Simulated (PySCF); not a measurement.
Computed shifts of a molecule C2H3BF2O, HF/pcSseg-1 (PySCF), GIAO, gas phase, equivalent atoms averaged, in ppm (number of nuclei): ¹⁹F: -61.5 (1), -217.6 (1). ¹³C: 78.6 (1), 68.5 (1). ¹H: 5.10 (1), 4.74 (1), 4.63 (1). References: ¹⁹F against CFCl3 (σ = 238.5 ppm); ¹¹B against BF3 (σ = 102.7 ppm); ¹⁷O against H2O (σ = 333.0 ppm); ¹³C against TMS (σ = 192.6 ppm); ¹H against TMS (σ = 31.99 ppm), references at their B3LYP-D3(BJ)/def2-TZVP geometries, non-relativistic. Geometry: B3LYP-D3(BJ)/def2-SVP. One conformer was computed; it need not be the lowest.

Question: Which structure fits?
A. O=CCB(F)F
B. FB1OC[C@H]1F
C. O=CB(F)CF
D. C=C(F)B(O)F

Answer: B, FB1OC[C@H]1F
